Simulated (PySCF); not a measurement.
Precursor series Nb F-OH. Isolated molecules, 0 K electronic values unless said otherwise. One relaxed conformer stands for each flexible species; it need not be the lowest.

The charge on the central atom (Mulliken) from two functionals at the same geometries (r2SCAN-D4/def2-SVP), both in PySCF: PBE-D3(BJ)/def2-TZVP and B3LYP-D3(BJ)/def2-TZVP. B3LYP has the VWN-RPA correlation part, as in Gaussian. 

```
species                                 PBE-D3(BJ)/def2-TZVP (e)
--------------------------------------  ------------------------
0 of 5 F replaced by OH ([Nb(F)5])                          1.80
1 of 5 F replaced by OH                                     1.82
2 of 5 F replaced by OH                                     1.77
3 of 5 F replaced by OH                                     1.71
4 of 5 F replaced by OH ([Nb(F)(OH)4])                      1.72
5 of 5 F replaced by OH                                     1.67
```

Problem. What does B3LYP-D3(BJ)/def2-TZVP give for each?

Solution. 
- 0 of 5 F replaced by OH ([Nb(F)5]): 2.04
- 1 of 5 F replaced by OH: 2.05
- 2 of 5 F replaced by OH: 2.01
- 3 of 5 F replaced by OH: 1.95
- 4 of 5 F replaced by OH ([Nb(F)(OH)4]): 1.96
- 5 of 5 F replaced by OH: 1.92
Over these rows, drawn at random from the members with no instability flagged (it was tested for open shells, ions and some series alone), PBE minus B3LYP-D3(BJ): mean -0.24 e, from -0.25 e to -0.23 e.
